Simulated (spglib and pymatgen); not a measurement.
An unreduced description of a crystal follows.

```xyz
10
Lattice="11.4016 5.7008 5.7008 0.0000 -11.4016 0.0000 5.7008 -5.7008 0.0000" Properties=species:S:1:pos:R:3 pbc="T T T"
Cl     7.9864    -4.7512     2.1051
Cl    11.0484     0.9496     4.7439
Cl    13.6872    -7.8132     4.7439
Cl    10.6252    -4.7512     4.7439
Cl    13.6872    -1.6892     4.7439
Cl     7.9864   -10.4520     1.6819
Rb    13.6872    -4.7512     4.7439
Rb     5.1360    -7.6016     1.8935
Rb     5.1360    -1.9008     1.8935
Sb    13.6872   -10.4520     4.7439
```

**Question.** Determine the space group and list the independent atoms.

**Answer.** Cubic, point group m-3m, Pearson symbol cF40; the primitive cell holds 10 atoms. Sites, in one of the equivalent choices of origin:

Space group Fm-3m (No. 225); a = b = c = 11.402 Å, α = β = γ = 90.00°

```json
[
 {"atom": "Rb", "site": "8c", "symmetry": "-43m", "x": "0.2500", "y": "0.2500", "z": "0.2500"},
 {"atom": "Rb", "site": "4b", "symmetry": "m-3m", "x": "0.5000", "y": "0.5000", "z": "0.5000"},
 {"atom": "Sb", "site": "4a", "symmetry": "m-3m", "x": "0.0000", "y": "0.0000", "z": "0.0000"},
 {"atom": "Cl", "site": "24e", "symmetry": "4m.m", "x": "0.0000", "y": "0.0000", "z": "0.2314"}
]
```

Structure: Materials Project mp-1110728, relaxed with DFT. Analysis: spglib and pymatgen, 0.01 Å.
